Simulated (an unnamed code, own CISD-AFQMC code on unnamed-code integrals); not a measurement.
H2SSi, SMILES `[SiH]S` (lower singlet; H–Si–S–H torsion 180°) (charge 0, multiplicity 1). This singlet lies 1.55 eV below the relaxed triplet at the level composite: frozen-core CCSD(T) with HF/cc-pVQZ and the correlation energy extrapolated as X^-3 from cc-pVTZ and cc-pVQZ, plus phaseless AFQMC minus CCSD(T) in cc-pVTZ // PBE0-D3(BJ)/def2-TZVP (unnamed code).

Cartesian coordinates (Å):
```xyz
4

Si     0.8100     0.7251    -0.2063
S     -0.7989    -0.5962     0.1685
H      1.7857    -0.3969     0.1318
H     -1.7968     0.2680    -0.0939
```
Charge 0, multiplicity 1.

Frozen-core energies in cc-pVDZ from the unnamed code at a geometry from PBE0-D3(BJ)/def2-TZVP; the HF reference has <S^2> = 0.00 (restricted, and unstable towards unrestricted orbitals) and the T1 diagnostic is 0.018.

```
level                                                                             energy (Ha)  difference from CCSDTQ (mHa)
--------------------------------------------------------------------------------  -----------  ----------------------------
HF                                                                                 -687.61120                        264.33
MP2                                                                                -687.83003                         45.50
CCSD                                                                               -687.86587                          9.66
CCSD(T)                                                                            -687.87388                          1.65
CCSDT                                                                              -687.87492                          0.61
CCSDT(Q)                                                                           -687.87554                         -0.01
phaseless AFQMC, CISD trial (own CISD-AFQMC code on the unnamed code integrals; ±0.31 mHa)   -687.87529                          0.24
CCSDTQ                                                                             -687.87553                          0.00
```
